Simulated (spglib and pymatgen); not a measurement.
The cell below is in an arbitrary setting: basis, origin, orientation and order of atoms are not standard.

```yaml
crystal:
  lattice:
    - [0.00000, 0.00000, -10.27334]
    - [-5.13667, 0.00000, 5.13667]
    - [5.13667, 5.13667, 10.27334]
  atoms:
    - { symbol: Cl, position: [0.15120, 0.86032, 0.23604] }
    - { symbol: Cl, position: [0.81566, 0.96996, 0.34568] }
    - { symbol: Cl, position: [0.26084, 0.96996, 0.79086] }
    - { symbol: Cl, position: [0.70602, 0.86032, 0.79086] }
    - { symbol: Cl, position: [0.26084, 0.41514, 0.79086] }
    - { symbol: Cl, position: [0.70602, 0.41514, 0.79086] }
    - { symbol: Cs, position: [0.23343, 0.41514, 0.29086] }
    - { symbol: Cs, position: [0.73343, 0.41514, 0.29086] }
    - { symbol: Mn, position: [0.48343, 0.41514, 0.79086] }
```

**Question.** Determine the space group and list the independent atoms.

**Answer.** Cubic, point group m-3m, Pearson symbol cF36; the primitive cell holds 9 atoms. Sites, in one of the equivalent choices of origin:

Space group Fm-3m (No. 225); a = 10.2733 Å, b = 10.2733 Å, c = 10.2733 Å, α = 90.00°, β = 90.00°, γ = 90.00°

| atom | site | symmetry | x | y | z |
|---|---|---|---|---|---|
| Cs | 8c | -43m | 0.2500 | 0.2500 | 0.2500 |
| Mn | 4a | m-3m | 0.0000 | 0.0000 | 0.0000 |
| Cl | 24e | 4m.m | 0.0000 | 0.0000 | 0.2226 |

Structure: Materials Project mp-1205772, relaxed with DFT. Analysis: spglib and pymatgen, 0.01 Å.
